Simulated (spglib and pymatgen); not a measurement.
Space group Amm2 (No. 38); a = 5.1818 Å, b = 9.1932 Å, c = 11.4681 Å, α = 90.00°, β = 90.00°, γ = 90.00°

```csv
atom,site,symmetry,x,y,z
K,2b,mm2,0.5000,0.5000,0.8297
Cs,2a,mm2,0.0000,0.0000,0.6705
Fe,8f,1,0.2495,0.3616,0.4990
S,4d,m..,0.0000,0.2274,0.3968
S,4e,m..,0.5000,0.2637,0.1061
S,2a,mm2,0.0000,0.0000,0.1054
S,2b,mm2,0.5000,0.5000,0.3928
```

Do the factor-group analysis of the Γ-point phonons.

Point group mm2, 12 atoms in the primitive cell, 36 modes. Γ = 11A1 + 5A2 + 9B1 + 11B2. Acoustic: A1 + B1 + B2. IR active: 10A1 + 8B1 + 10B2. Raman active: 10A1 + 5A2 + 8B1 + 10B2. Silent: none. (Labels as in phonopy's character tables, standard setting.)

Structure: Materials Project mp-1225963, relaxed with DFT. Worked out with spglib and pymatgen to 0.01 Å.
